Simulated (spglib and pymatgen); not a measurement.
Space group Pm-3m (No. 221); a = 3.763 Å, b = 3.763 Å, c = 3.763 Å, α = 90.00°, β = 90.00°, γ = 90.00°

```
atom  site  symmetry       x       y       z
----  ----  --------  ------  ------  ------
Dy      1a      m-3m  0.0000  0.0000  0.0000
Tl      1b      m-3m  0.5000  0.5000  0.5000
```

Question: List the spots of the zero-order Laue zone for the beam along [111].

Answer: one of each Friedel pair, out to 0.99 1/Å (kinematic intensities, thin crystal, no double diffraction; above 0.5 % of the strongest):

| hkl | g (1/Å) | d (Å) | I (%) |
|---|---|---|---|
| 1 0 -1 | 0.376 | 2.661 | 100 |
| 1 -1 0 | 0.376 | 2.661 | 100 |
| 0 1 -1 | 0.376 | 2.661 | 100 |
| 2 -1 -1 | 0.651 | 1.536 | 42 |
| 1 1 -2 | 0.651 | 1.536 | 42 |
| 1 -2 1 | 0.651 | 1.536 | 42 |
| 2 0 -2 | 0.752 | 1.330 | 32 |
| 2 -2 0 | 0.752 | 1.330 | 32 |
| 0 2 -2 | 0.752 | 1.330 | 32 |
| 3 -1 -2 | 0.994 | 1.006 | 17 |
| 3 -2 -1 | 0.994 | 1.006 | 17 |
| 2 1 -3 | 0.994 | 1.006 | 17 |
| 2 -3 1 | 0.994 | 1.006 | 17 |
| 1 2 -3 | 0.994 | 1.006 | 17 |
| 1 -3 2 | 0.994 | 1.006 | 17 |

Coordinates from mp-11374 of the Materials Project (computed, not measured). Analysis: spglib and pymatgen, 0.01 Å.
